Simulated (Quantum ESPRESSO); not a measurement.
# Quadrupole interaction in MgO (changed cell)

```yaml
crystal:
  lattice:
    - [3.46895, 0.00000, 0.00000]
    - [-1.73447, 3.00420, 0.00000]
    - [0.00000, 0.00000, 4.21982]
  atoms:
    - { symbol: Mg, position: [0.66667, 0.33333, 0.75000] }
    - { symbol: Mg, position: [0.33333, 0.66667, 0.25000] }
    - { symbol: O, position: [0.66667, 0.33333, 0.25000] }
    - { symbol: O, position: [0.33333, 0.66667, 0.75000] }
```
The cell was made here from a computed Materials Project entry: strained by +1 % along the unique axis and by -0.5 % across it, atoms relaxed (PBE without dispersion, pw.x of a modified build of Quantum ESPRESSO, symmetry kept). The parent is MgO in P6₃/mmc; whether this form has been observed was not checked. Stability against distortions was not tested.

Computed: field gradients by a PBE PAW density (pw.x of Quantum ESPRESSO, JTH datasets) with the all-electron reconstruction of Petrilli and co-workers, 22.5 Ha, k-mesh 7×7×6 through Γ.

```tsv
site	site symmetry	Vzz (a.u.)	η_Q	∣C_Q∣ (MHz)
Mg (atoms 1, 2)	-6m2	0.024	0.00	1.11 (²⁵Mg)
O (atoms 3, 4)	-6m2	-0.047	0.00	0.29 (¹⁷O)
```

Quadrupole moments taken as inputs (sizes, barn, from the tables of PySCF and pymatgen): ²⁵Mg 0.199, ¹⁷O 0.0256.

Convention: |Vzz| is the largest principal value, η_Q = (Vxx − Vyy)/Vzz, |C_Q| = |eQVzz/h|. Cores are frozen. Against all-electron runs on small test molecules, this scheme's |Vzz| missed by −2 to +6 % on O. Mg had no test against all-electron runs. The structure is static (0 K, no zero-point motion).
